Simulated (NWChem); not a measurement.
Species: C₃H₆Se; SMILES C1C[Se]C1

```xyz
10

C     -0.1702     1.7312     0.0000
C      0.1297     0.7838     1.1683
Se    -0.0806    -0.7981     0.0000
C      0.1297     0.7838    -1.1683
H      0.4091     2.6696     0.0000
H     -1.2383     1.9958     0.0000
H     -0.5641     0.8183     2.0192
H      1.1640     0.8467     1.5361
H      1.1640     0.8467    -1.5361
H     -0.5641     0.8183    -2.0192
```
Atoms are numbered in this order, from 1.

Computed with NWChem. Geometry: optimised at PBE0/def2-SVP. GIAO values for the isolated, static molecule; σ is the absolute isotropic shielding, δ = σ(reference) − σ with the isolated reference molecule computed at the same levels (13C: tetramethylsilane, 1H: tetramethylsilane). Spin-orbit effects, on the heavy nuclei and on their neighbours, are missing.

Task: Predict the results for LDA (Slater exchange, VWN5)/pcSseg-1. Quantities: δ C1 (ppm); δ C2 (ppm); σ Se3 (ppm); δ H5 (ppm); δ H6 (ppm); δ H7 (ppm); δ H8 (ppm).

Result: 
```json
{
 "δ C1 (ppm)": "31.9",
 "δ C2 (ppm)": "28.4",
 "σ Se3 (ppm)": "1325.4",
 "δ H5 (ppm)": "2.21",
 "δ H6 (ppm)": "3.59",
 "δ H7 (ppm)": "2.54",
 "δ H8 (ppm)": "3.73"
}
```
